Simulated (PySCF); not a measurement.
SMILES C(C=O)S (C₂H₄OS) (B3LYP/def2-SVP optimised geometry):

```
8

O      1.410    -1.207    -0.882
C      0.737    -0.739     0.000
C     -0.776    -0.739     0.000
S     -1.410     0.986     0.000
H      1.197    -0.225     0.884
H     -1.159    -1.317    -0.853
H     -1.152    -1.175     0.940
H     -0.928     1.317    -1.221
```

Calculation: B3LYP/def2-TZVP (PySCF).

Q: What are the frontier orbital energies and the dipole moment?

A: HOMO-2 -9.77 eV, HOMO-1 -7.74 eV, HOMO -7.11 eV, LUMO -1.46 eV, LUMO+1 -0.15 eV; dipole moment 1.69 D.

On the same geometry PBE/def2-TZVP (PySCF) gives HOMO-2 -8.70 eV, HOMO-1 -6.49 eV, HOMO -5.96 eV, LUMO -2.34 eV, LUMO+1 -0.82 eV; dipole moment 1.57 D.

Meta-Löwdin charges at B3LYP/def2-TZVP: O1 -0.38, C2 0.29, C3 -0.29, S4 -0.06, H5 0.07, H6 0.13, H7 0.14, H8 0.09.
